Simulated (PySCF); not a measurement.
Gas-phase reaction: SF4 + 2 SF = 3 SF2

Energies from PySCF, thermal terms from the rigid-rotor harmonic-oscillator model, ideal gas at 1 bar. Table values come from the NASA 1993 polynomials. † marks an energy on the PBE0/def2-TZVP geometry and frequencies; other levels use their own. MP2 and CCSD(T) freeze the core. 6-31G* has spherical d functions here. Open shells (unrestricted): SF (multiplicity 2); the rest are closed-shell singlets. Spin-orbit splitting is ignored; it lowers the true energy and changes the entropy of SF. B3LYP is the form with VWN-RPA correlation. For this reaction the table lies outside the span of B3LYP, CCSD(T), M06-2X, MP2, PBE0, r2SCAN, ωB97M-V, ωB97X-V in their largest bases here; which side is off was not settled. MP2 isn't extrapolated to the basis-set limit. CCSD(T) isn't extrapolated to the basis-set limit. The table's entry may be an old estimate for SF4, SF, SF2 (not checked at source).

| level | ΔH°(298 K), kJ |
|---|---|
| table | -152.7 |
| B3LYP/def2-TZVP† | [?] |
| BLYP/def2-TZVP† | -113.5 |
| CCSD(T)/def2-TZVPP† | -111.0 |
| HF/6-31G* | [?] |
| HF/def2-TZVP† | -56.9 |
| M06-2X/def2-TZVP† | [?] |
| MP2/def2-SVP† | -116.0 |
| PBE/def2-SVP | -109.9 |
| PBE0/def2-QZVP† | -101.7 |
| PBE0/def2-TZVP | [?] |
| r2SCAN/def2-TZVP† | -78.3 |

**Question.** Fill in the missing entries.

**Answer.** 
- B3LYP/def2-TZVP†, ΔH°(298 K), kJ: -111.0
- HF/6-31G*, ΔH°(298 K), kJ: -64.1
- M06-2X/def2-TZVP†, ΔH°(298 K), kJ: -125.4
- PBE0/def2-TZVP, ΔH°(298 K), kJ: -99.3
